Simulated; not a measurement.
**ESR parameters of KRb2MoF6**

Aim: the g tensor that the resonance of KRb2MoF6 should show and the anisotropy of its spins, with the hyperfine coupling at the magnetic ion.

Method: DFT, PBE+U, plane-wave PAW, PAW set soft_2, collinear spin, scalar-relativistic.

### Step 1. The structure

Symmetry: Fm-3m, No. 225, cubic system. Conventional cell: a = 8.911 Å, b = 8.911 Å, c = 8.911 Å, α = 90.00°, β = 90.00°, γ = 90.00°. Nearest to Mo lie 6 F at 2.02 Å. Nearest to Rb lie 12 F at 3.16 Å. Nearest to K lie 6 F at 2.43 Å. Nearest to F lie 1 Mo at 2.02 Å and 1 K at 2.43 Å and 4 Rb at 3.16 Å. Farther neighbours and most contacts between anions are not listed.

The structure is an entry of the Crystallography Open Database.

The primitive cell that is run holds one Mo ion, whose images are parallel to it.

### Step 2. The main run

One collinear run gives the spin density, also at the nuclei; a second pass then couples the two spin channels by spin-orbit coupling for several directions of the moment, which gives orbital moments and direction energies. U = 3 eV on Mo is meant to offset the tendency of semilocal functionals to spread the spin.

Contents of input.yaml:

```yaml
crystal:
  lattice:
    - [0.0, 4.4555, 4.4555]
    - [4.4555, 0.0, 4.4555]
    - [4.4555, 4.4555, 0.0]
  atoms:
    - { symbol: Mo, position: [0.0, 0.0, 0.0], spin: 3.0 }
    - { symbol: Rb, position: [0.75, 0.75, 0.75] }
    - { symbol: Rb, position: [0.25, 0.25, 0.25] }
    - { symbol: K, position: [0.5, 0.5, 0.5] }
    - { symbol: F, position: [0.773, 0.773, 0.227] }
    - { symbol: F, position: [0.227, 0.227, 0.773] }
    - { symbol: F, position: [0.773, 0.227, 0.773] }
    - { symbol: F, position: [0.227, 0.773, 0.773] }
    - { symbol: F, position: [0.227, 0.773, 0.227] }
    - { symbol: F, position: [0.773, 0.227, 0.227] }
magnetization:
  spin_polarized: true
kpoints:
  mp_grid: { grid: [4, 4, 4] }
scf:
  lower_state_search: "off"
  occupations: { method: fermi_dirac, width: 0.01 }
hamiltonian:
  xc: pbe
  hubbard: [{ species: Mo, l: d, u_eff: 3 }]
output:
  efg:
    contact_densities: true
    quadrupole_moments_barn: { Mo: -0.022, Rb: 0.1335, K: 0.0603 }
  forces: true
  eigenstates:
    nscf_kmesh: { grid: [4, 4, 4] }
    top_band: c84
    magnetocrystalline_anisotropy:
      directions:
# [... lines on directions and stored grids left out ...]
```

On the command line:

```
$ dft run input.yaml --threads 2 --pin off --max-ram 5120MiB --backend cpu --events-out ev --progress --plain --runs-dir out
```

Numbers of over 12 decimals in the logs are rounded to 6 here.

Log:

```text
[...]
Rb, Mo: output.efg is read without spin–orbit coupling, which moves field gradients at and beside such atoms by some per cent and up to a factor of two; PAW files take it under magnetization.noncollinear and magnetization.spin_orbit
Engine: dft, x86_64-unknown-linux-gnu
Pseudopotentials: kind: paw
Pseudopotential: Mo, paw, valence charge 14, recommended cutoff 420 eV (normal), Mo.paw
Pseudopotential: Rb, paw, valence charge 9, recommended cutoff 420 eV (normal), Rb.paw
Pseudopotential: K, paw, valence charge 9, recommended cutoff 420 eV (normal), K.paw
Pseudopotential: F, paw, valence charge 7, recommended cutoff 420 eV (normal), F.paw
Functional definition: PBE
  parameter kappa = 0.804
  parameter beta = 0.066725
  exchange = pbe_x(kappa = kappa, mu = beta*pi^2/3)
  correlation = pbe_c(beta = beta)
Crystal: 10 atoms, lattice volume = 176.897 Å³
Basis set: ecut = 420 eV, 3479 PW (Γ), exchange–correlation on 90×90×90 points (8 copies of the dense FFT grid, shifted against one another)
Bands: 53, of which v1, the nominal top of the filled ones, is band 42 counted from 1 (41 counted from 0)
Symmetry: 48 space group operations
Space group: Fm-3m (ITA 225), of the structure as read, at distance tolerance 5.6e-5 Å
Magnetic group: BNS 225.116 (UNI 1618), of the structure as read, at distance tolerance 5.6e-5 Å
k-points: 8 of 64
Non-local potential: Mo, projectors of the file, l = 0: 3, l = 1: 2, l = 2: 2, l = 3: 1
Non-local potential: Rb, projectors of the file, l = 0: 3, l = 1: 2, l = 2: 2
Non-local potential: K, projectors of the file, l = 0: 3, l = 1: 2, l = 2: 2
Non-local potential: F, projectors of the file, l = 0: 2, l = 1: 2, l = 2: 1
PAW form: soft (Blöchl's): semilocal exchange-correlation on the pseudo side does not see the compensation charge
PAW one-centre angular grid: Mo, 590 points (default); XC on 64 Gauss nodes
PAW one-centre angular grid: Rb, 110 points (default); XC on 64 Gauss nodes
PAW one-centre angular grid: K, 110 points (default); XC on 64 Gauss nodes
PAW one-centre angular grid: F, 110 points (default); XC on 64 Gauss nodes
Initial density: superposition of atomic densities (chi_scale 0.1, normalization cell, long waves kept (reshape's long-wave potential 0.02 eV rms))
Starting moments: Σ|m| = 3 μB on 1 of 10 sites
Initial wavefunctions: pseudopotential atomic-orbital guess
Functional: x = pbe(κ = 0.804, μ = 0.219515), c = pbe(β = 0.066725)
SCF iter   1: F=—  HF=-17893.534926 eV  |F-HF|=—  |Δ(HF+E_count)|=         —  Δρ=6.71e-2 (↑6.71e-2 ↓6.16e-2)  dr2=2.69e1  dr2_m=3.22e-1  M=3.000 μB ∫|m|=3.259 μB  β_m=0.30  ethr=3.10e-3  ⟨swp⟩=9.0  Hψ=3853  notcnv=0  defer=1
preconditioner: auto → Resta (q_TF=auto, 2.405 Å⁻¹)  ε∞=4.3  [insulator: Δε(μ)=0.131 eV  Ē_g=11.549 eV  σ=0.010 eV  W_gap=0.99  n_scr=50 (ndim 8)  ℏωp=21.1 eV  f_vac=0.000  D(μ)=0.02/eV (n_scr^D=0)  ε∞_Penn≈4.3]
spin=Collinear: Resta preconditioning applied to the charge; magnetization (m = ρ↑ − ρ↓) channel mixes plain (no charge-response kernel on spin).
SCF iter   2: F=—  HF=-17888.090484 eV  |F-HF|=—  |Δ(HF+E_count)|=    5.44e0  Δρ=2.76e-2 (↑2.76e-2 ↓2.19e-2)  dr2=6.37e0  dr2_m=1.75e-1  M=3.000 μB ∫|m|=3.185 μB  β_m=0.30  ethr=3.10e-3  ⟨swp⟩=3.8  Hψ=1791  notcnv=0  defer=86
Mixer restart at iter 2: flushing history
spin-set hold released at iteration 2 (the charge has settled, or the pull on large starting moments outlasts its swing): the magnetisation degrees of freedom join the quasi-Newton model from the next iteration; the mixer history was flushed
SCF iter   3: F=—  HF=-17887.198664 eV  |F-HF|=—  |Δ(HF+E_count)|=   8.92e-1  Δρ=1.86e-2 (↑1.86e-2 ↓1.38e-2)  dr2=3.10e0  dr2_m=9.62e-2  M=3.000 μB ∫|m|=3.157 μB  β_m=0.60  ethr=3.10e-3  ⟨swp⟩=3.1  Hψ=1321  notcnv=0  defer=88
SCF iter   4: F=—  HF=-17886.479739 eV  |F-HF|=—  |Δ(HF+E_count)|=   7.19e-1  Δρ=8.53e-3 (↑7.41e-3 ↓8.53e-3)  dr2=4.25e-1  dr2_m=4.71e-3  M=3.000 μB ∫|m|=3.111 μB  β_m=0.57  ethr=3.10e-3  ⟨swp⟩=5.1  Hψ=1637  notcnv=0  defer=88
SCF iter   5: F=—  HF=-17886.378313 eV  |F-HF|=—  |Δ(HF+E_count)|=   1.01e-1  Δρ=2.82e-3 (↑2.77e-3 ↓2.82e-3)  dr2=4.67e-2  dr2_m=9.53e-4  M=3.000 μB ∫|m|=3.093 μB  β_m=0.79  ethr=5.12e-4  ⟨swp⟩=3.4  Hψ=1462  notcnv=0  defer=92
SCF iter   6: F=—  HF=-17886.387216 eV  |F-HF|=—  |Δ(HF+E_count)|=   8.90e-3  Δρ=6.62e-4 (↑6.62e-4 ↓5.33e-4)  dr2=1.79e-3  dr2_m=2.22e-5  M=3.000 μB ∫|m|=3.085 μB  β_m=0.86  ethr=5.62e-5  ⟨swp⟩=4.2  Hψ=1528  notcnv=0  defer=92
SCF iter   7: F=—  HF=-17886.387791 eV  |F-HF|=—  |Δ(HF+E_count)|=   5.75e-4  Δρ=1.27e-4 (↑1.27e-4 ↓1.12e-4)  dr2=7.87e-5  dr2_m=1.52e-6  M=3.000 μB ∫|m|=3.086 μB  β_m=0.93  ethr=2.16e-6  ⟨swp⟩=3.6  Hψ=1401  notcnv=0  defer=92
SCF iter   8: F=—  HF=-17886.388096 eV  |F-HF|=—  |Δ(HF+E_count)|=   3.05e-4  Δρ=2.77e-5 (↑2.54e-5 ↓2.77e-5)  dr2=6.65e-6  dr2_m=5.46e-8  M=3.000 μB ∫|m|=3.086 μB  β_m=0.97  ethr=9.48e-8  ⟨swp⟩=2.0  Hψ=1574  notcnv=0  defer=92
SCF iter   9: F=—  HF=-17886.388107 eV  |F-HF|=—  |Δ(HF+E_count)|=   1.10e-5  Δρ=7.22e-6 (↑7.05e-6 ↓7.22e-6)  dr2=7.45e-7  dr2_m=4.12e-9  M=3.000 μB ∫|m|=3.086 μB  β_m=0.98  ethr=8.01e-9  ⟨swp⟩=2.1  Hψ=1239  notcnv=0  defer=92
SCF iter  10: F=-17886.388108 eV  HF=-17886.388108 eV  |F-HF|=8.65e-9  |Δ(HF+E_count)|=   9.15e-7  Δρ=2.23e-6 (↑1.81e-6 ↓2.23e-6)  dr2=4.02e-8  dr2_m=3.67e-10  M=3.000 μB ∫|m|=3.086 μB  ethr=1.20e-10  ⟨swp⟩=17.8  Hψ=7144  notcnv=0
SCF 1 converged in 10 iterations: F = -17886.388108 eV  dr2 = 4.02e-8
  greatest PAW one-centre occupation: 0.999 electrons in one spin orbital (limit 2), on the Mo atom at site 0 (counted from 0), in its partial waves of l = 0
NSCF: frozen V_eff on 8 k-points
Magnetocrystalline anisotropy: 0 of 8 k-points coupled
Magnetocrystalline anisotropy: 8 of 8 k-points coupled
WARN: output.eigenstates.magnetocrystalline_anisotropy: its error can be most of it. The directions' energies differ by 1.34e-7 eV, and taking the induced magnetisation to first order in the spin–orbit coupling leaves an estimated error of 3.18e-6 eV. Compare self-consistent runs with magnetization.spin_orbit
SCF converged after 10 iterations
Magnetization: 3.0000 μB (43.0000 up, 40.0000 down)
Absolute magnetization: 3.0943 μB (∫|ρ↑−ρ↓|, with the PAW one-centre terms)
Spin contamination: 0.0065 ħ² per cell (⟨S²⟩ above its minimum at these occupations)
Per-site moments (μB) at R_I (Å): [(1.650467, 0.834404), (0.00119017, 1.302334), (0.00119017, 1.302334), (-0.000343417, 1.0034899875), (0.034661, 0.834404), (0.034661, 0.8344037625), (0.034661, 0.834404), (0.034661, 0.834404), (0.034661, 0.8344037625), (0.034661, 0.8344037625)]
Free energy (F): -17886.388108 eV
Harris-Foulkes:  -17886.388108 eV  (|F-HF|=8.65e-9)
Internal energy: -17886.388108 eV  (E = F + TS)
E sigma→0 (E₀):  -17886.388108 eV
Fermi energy:    7.405081 eV
[...]
--- Forces (eV/Å), atoms counted from 1 ---
  atom   1  Mo     0.00000000    -0.00000000     0.00000000
  atom   2  Rb    -0.00000000    -0.00000000     0.00000000
  atom   3  Rb     0.00000000     0.00000000    -0.00000000
  atom   4  K      0.00000000     0.00000000     0.00000000
  atom   5  F      0.00000000    -0.00000000    -0.55038510
  atom   6  F     -0.00000000     0.00000000     0.55038510
  atom   7  F      0.00000000    -0.55038510     0.00000000
  atom   8  F     -0.55038510    -0.00000000    -0.00000000
  atom   9  F     -0.00000000     0.55038510     0.00000000
  atom  10  F      0.55038510     0.00000000    -0.00000000
  max |Σ_I F_I| component: 2.22e-16 eV/Å
--- PAW observables at the nuclei: V_zz in 10²¹ V/m², potentials from the cell's mean, atoms counted from 1 ---
  atom   1  Mo V_zz =    +0.000000   η = 0.0000   by run symmetry: forbidden   C_q = -0.0000 MHz
            electrostatic potential = -6347.101492 V   contact ρ = 595237.748238 e/Å³   contact ρ_s (e/Å³): all electrons -6.798742, valence -3.341491
  atom   2  Rb V_zz =    +0.000000   η = 0.0000   by run symmetry: forbidden   C_q = +0.0000 MHz
            electrostatic potential = -5305.280618 V   contact ρ = 361967.992978 e/Å³   contact ρ_s (e/Å³): all electrons -0.023155, valence -0.023131
  atom   3  Rb V_zz =    +0.000000   η = 0.0000   by run symmetry: forbidden   C_q = +0.0000 MHz
            electrostatic potential = -5305.280618 V   contact ρ = 361967.992978 e/Å³   contact ρ_s (e/Å³): all electrons -0.023155, valence -0.023131
  atom   4  K  V_zz =    +0.000000   η = 0.0000   by run symmetry: forbidden   C_q = +0.0000 MHz
            electrostatic potential = -2067.122421 V   contact ρ = 34767.155417 e/Å³   contact ρ_s (e/Å³): all electrons -0.064384, valence -0.064267
[...]
atom   9  F  V_zz =    +5.751105   η = 0.0000   by run symmetry: allowed
            electrostatic potential = -737.539410 V   contact ρ = 3126.903714 e/Å³   contact ρ_s (e/Å³): all electrons +0.007200, valence +0.066506
  atom  10  F  V_zz =    +5.751105   η = 0.0000   by run symmetry: allowed
            electrostatic potential = -737.539410 V   contact ρ = 3126.903714 e/Å³   contact ρ_s (e/Å³): all electrons +0.007200, valence +0.066506
--- Band table (eV; the first three rows and the last of 16) ---
[...]
Occupation matrices written to <dir>
```

It took 82 s on 2 threads of Intel Xeon Platinum 8259CL at 2.50GHz (Skylake/Cascade Lake), shared host; peak memory 0.79 GiB; 2.7 min of CPU time.

The cell carries 3.00 μB, S = 3/2 on each ion. Mo (atom 1) has 6 F at 2.02 Å round it and 1.65 μB in its sphere.

Energies and orbital moments by direction:

| direction | energy (meV) | orbital moment (μB) | on atom 1 (μB) |
| --- | --- | --- | --- |
| [1 0 0] | 0.0000 | -0.0633 | -0.0736 |
| [0 1 0] | 0.0000 | -0.0633 | -0.0736 |
| [0 0 1] | 0.0000 | -0.0633 | -0.0736 |
| [1 1 0] | 0.0001 | -0.0634 | -0.0737 |
| [1 0 1] | 0.0001 | -0.0634 | -0.0737 |
| [0 1 1] | 0.0001 | -0.0634 | -0.0737 |
| [1 1 1] | 0.0001 | -0.0634 | -0.0737 |

With g(n) = 2.0023 + L(n)/S, L and S summed over the cell's ions (S = 3/2), fitted to a symmetric tensor and averaged over the point group, the principal values are:

g = 1.9601, isotropic.

The direction energies per ion, fitted to a tensor and divided by S(S − 1/2), give D = 0.

The pass rescales the exchange-correlation response across the spin axis so that a rigid rotation costs nothing. Here the factor is 1.39, far enough from one to make the direction energies doubtful; g depends on them less.

Contact couplings, A_iso = (4μ₀/3h) μB g_N μN ρ_s(0)/2S, with the ion's S:

| atom | nucleus | atoms with this value | A_iso (MHz) |
| --- | --- | --- | --- |
| 1 | ⁹⁵Mo | 1 | 98.2 |
| 2 | ⁸⁷Rb | 2 | -1.7 |
| 5 | ¹⁹F | 6 | 1.5 |
| 4 | ³⁹K | 1 | -0.7 |

The ion's own value rests on core polarisation and comes out too small in this program at this level.

### Step 3. The ladder

No level is known beforehand to be right for these quantities, so the functional, U, numerical settings and the datasets are varied. All functionals run on PAW datasets made for PBE.

Times are on 2 threads of Intel Xeon Platinum 8259CL at 2.50GHz (Skylake/Cascade Lake), shared host.

| run | mesh | time | moment (μB) | g₁ | g₂ | g₃ | D (MHz) | A_iso ⁹⁵Mo (MHz) | A_iso ⁸⁷Rb (MHz) |
| --- | --- | --- | --- | --- | --- | --- | --- | --- | --- |
| PBE+U Mo 3 eV | 4×4×4 | 82 s | 3.00 | 1.9601 | 1.9601 | 1.9601 | 0 | 98.2 | -1.7 |
| PBE | 4×4×4 | 81 s | 3.00 | 1.9623 | 1.9623 | 1.9623 | 0 | 97.5 | -2.1 |
| LDA | 4×4×4 | 32 s | 3.00 | 1.9588 | 1.9588 | 1.9588 | 0 | 73.4 | -2.6 |
| PBE+U Mo 3 eV, coarser mesh | 3×3×3 | 73 s | 3.00 | 1.9601 | 1.9601 | 1.9601 | 0 | 98.1 | -1.7 |
| PBEsol+U Mo 3 eV | 4×4×4 | 93 s | 3.00 | 1.9593 | 1.9593 | 1.9593 | 0 | 86.0 | -1.8 |
| PBE+U Mo 3 eV, JTH datasets | 4×4×4 | 2.1 min | 3.00 | 1.9587 | 1.9587 | 1.9587 | 0 | 100.4 | -1.5 |

### Step 4. A run with a fault

One setting is now spoilt on purpose, to see whether the program objects and how far the results move.

input.yaml: that of step 2 with these lines changed.

```diff
@@ -25,3 +25,3 @@
   xc: pbe
-  hubbard: [{ species: Mo, l: d, u_eff: 3 }]
+  hubbard: [{ species: Mo, l: d, u_eff: 12 }]
 output:
```

Log:

```text
[...]
Crystal: 10 atoms, lattice volume = 176.897 Å³
Basis set: ecut = 420 eV, 3479 PW (Γ), exchange–correlation on 90×90×90 points (8 copies of the dense FFT grid, shifted against one another)
Bands: 53, of which v1, the nominal top of the filled ones, is band 42 counted from 1 (41 counted from 0)
[... 1 set-up line left out ...]
[...]
k-points: 8 of 64
[...]
Starting moments: Σ|m| = 3 μB on 1 of 10 sites
[...]
SCF iter   1: F=—  HF=-17886.321616 eV  |F-HF|=—  |Δ(HF+E_count)|=         —  Δρ=7.18e-2 (↑7.18e-2 ↓5.67e-2)  dr2=2.63e1  dr2_m=5.46e-1  M=3.000 μB ∫|m|=3.895 μB  β_m=0.30  ethr=3.10e-3  ⟨swp⟩=10.3  Hψ=3998  notcnv=0  defer=2
[...]
atom   2  Rb     0.00000000    -0.00000000    -0.00000000
  atom   3  Rb     0.00000000     0.00000000     0.00000000
  atom   4  K      0.00000000    -0.00000000    -0.00000000
  atom   5  F     -0.00000000     0.00000000    -1.10957326
  atom   6  F      0.00000000     0.00000000     1.10957326
  atom   7  F      0.00000000    -1.10957326     0.00000000
  atom   8  F     -1.10957326    -0.00000000     0.00000000
  atom   9  F     -0.00000000     1.10957326    -0.00000000
  atom  10  F      1.10957326     0.00000000    -0.00000000
  max |Σ_I F_I| component: 1.33e-15 eV/Å
[...]
atom   1  Mo V_zz =    +0.000000   η = 0.0000   by run symmetry: forbidden   C_q = -0.0000 MHz
[...]
atom   4  K  V_zz =    +0.000000   η = 0.0000   by run symmetry: forbidden   C_q = +0.0000 MHz
[...]
atom  10  F  V_zz =    +5.290573   η = 0.0000   by run symmetry: allowed
[...]
--- Band table (eV; the first three rows and the last of 16) ---
[...]
Occupation matrices written to <dir>
[key lines of the parts left out:]
SCF converged after 11 iterations
Magnetization: 3.0000 μB (43.0000 up, 40.0000 down)
Free energy (F): -17882.179247 eV
Fermi energy:    6.219154 eV
```

Run time: 92 s. Hardware: 2 threads; peak memory 0.74 GiB.

The run ends with a warning (anisotropy in doubt, gradients without spin orbit), and it is unsound (U far beyond the range for this shell): g averages 1.9504 against 1.9601 and A_iso on Mo (atom 1) is 97.2 MHz against 98.2. The fix: keep U in the range that such shells show, a few eV.

### Step 5. What came out

```yaml
spin: S = 3/2 on Mo (as for Mo³⁺ d³), 6 F at 2.02 Å
g: 1.9601 (isotropic)
d: 0
a_iso_on_mo_atom_1: 98.2 MHz (⁹⁵Mo)
a_iso_on_rb_atom_2: -1.7 MHz (⁸⁷Rb), unsettled: -2.6 to -1.5 over the runs
a_iso_on_f_atom_5: 1.5 MHz (¹⁹F), unsettled: -10.3 to 5.4 over the runs
a_iso_on_k_atom_4: -0.7 MHz (³⁹K)
```

What this shows: As a paramagnet of local spins, KRb2MoF6 has S = 3/2 on each ion and g = 1.9601 (isotropic), with D = 0 by symmetry (PBE+U Mo 3 eV); the run puts the contact coupling on Mo at 98 MHz. The shift is negative: in a shell less than half full the orbital moment opposes the spin. The mean g shift is -0.040 at U = 0 eV and -0.042 at U = 3 eV. The run with coarser mesh moves g by less than 0.0001. Over the levels the principal g values move by up to 0.0035. Other datasets (JTH, at their own cutoff of 1800 eV) move it by 0.0014. Orbital moments are counted in the atomic spheres alone. The contact coupling of a d ion comes from core polarisation, which the runs underestimate, at times by more than half, by the functional and perhaps by the program's treatment of the core; the orbital part of the hyperfine coupling isn't included. The parallel pattern is a device, not a claim about the crystal's order. In it the couplings also hold the fields sent by neighbouring ions, which cancel in part in other patterns, so they aren't those of a dilute ion.

[Logs are printed without paths, hosts, clocks, repeated set-up lines and the standing remarks that a program may print on its own settings, such as how far it seeks lower states.]

[Hosts, paths, dates, database ids (printed as entryN), source tags and the programs' standing remarks are cut or masked in the printed files.]

[A later check with an all-electron program, on Mn²⁺ in one crystal, gave about the same coupling, so for Mn the shortfall against experiment is probably not the program's treatment of the core; other ions were not checked so.]
